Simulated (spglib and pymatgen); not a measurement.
Cs$_{2}$VF$_{6}$ in Cmcm

```cif
data_Cs8F24V4
_chemical_formula_sum 'Cs8 V4 F24'
_space_group_name_H-M_alt 'Cmcm'
_space_group_IT_number 63
_space_group_name_Hall '-C 2c 2'
_cell_length_a 6.17964
_cell_length_b 14.60408
_cell_length_c 7.23785
_cell_angle_alpha 90.000
_cell_angle_beta 90.000
_cell_angle_gamma 90.000
loop_
_atom_site_label
_atom_site_type_symbol
_atom_site_symmetry_multiplicity
_atom_site_Wyckoff_symbol
_atom_site_fract_x
_atom_site_fract_y
_atom_site_fract_z
_atom_site_occupancy
Cs1 Cs 4 c 0.00000 0.04638 0.75000 1
Cs2 Cs 4 c 0.00000 0.27169 0.25000 1
V1 V 4 c 0.00000 0.61509 0.25000 1
F1 F 4 c 0.00000 0.74138 0.25000 1
F2 F 4 c 0.00000 0.49240 0.25000 1
F3 F 16 h 0.28067 0.11825 0.06956 1
```

How many optical modes are there at Γ, of which symmetry, and which show in IR and Raman spectra?

Point group mmm, 18 atoms in the primitive cell, 54 modes. Γ = 8Ag + 8B1g + 3B2g + 8B3g + 3Au + 8B1u + 8B2u + 8B3u. Acoustic: B1u + B2u + B3u. IR active: 7B1u + 7B2u + 7B3u. Raman active: 8Ag + 8B1g + 3B2g + 8B3g. Silent: 3Au. (Labels as in phonopy's character tables, standard setting.)

Coordinates from mp-27239 of the Materials Project (computed, not measured). By spglib and pymatgen, symprec 0.01 Å.
